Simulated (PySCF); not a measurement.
NaH, SMILES [NaH].

The structure is a stationary point at B3LYP-D3(BJ)/def2-TZVPD.

Two levels are set side by side: TDDFT-PBE/def2-TZVPD (PySCF) and TDDFT-CAM-B3LYP/def2-TZVPD (PySCF). Vertical, same geometry. The lowest singlet is HOMO→LUMO 94 % with PBE and HOMO→LUMO 98 % with the other functional; states are paired by order. Differences are taken from unrounded values.

| quantity | TDDFT-CAM-B3LYP | TDDFT-PBE | TDDFT-PBE minus TDDFT-CAM-B3LYP |
|---|---|---|---|
| lowest singlet excitation (eV) | 3.60 | 3.11 | -0.49 |
| lowest triplet excitation (TDA) (eV) | 2.47 | 1.99 | -0.48 |
| first bright state (f over 0.05) (eV) | 3.60 | 3.11 | -0.49 |
| its oscillator strength | 0.19 | 0.19 | 0.00 |

A lower first singlet is the usual sign of a functional without exact exchange. Differences between two approximate levels are no errors against the true value.

Rough cost on one machine, each run with all the roots and properties that it gave: TDDFT-CAM-B3LYP against TDDFT-PBE within a factor of 2.
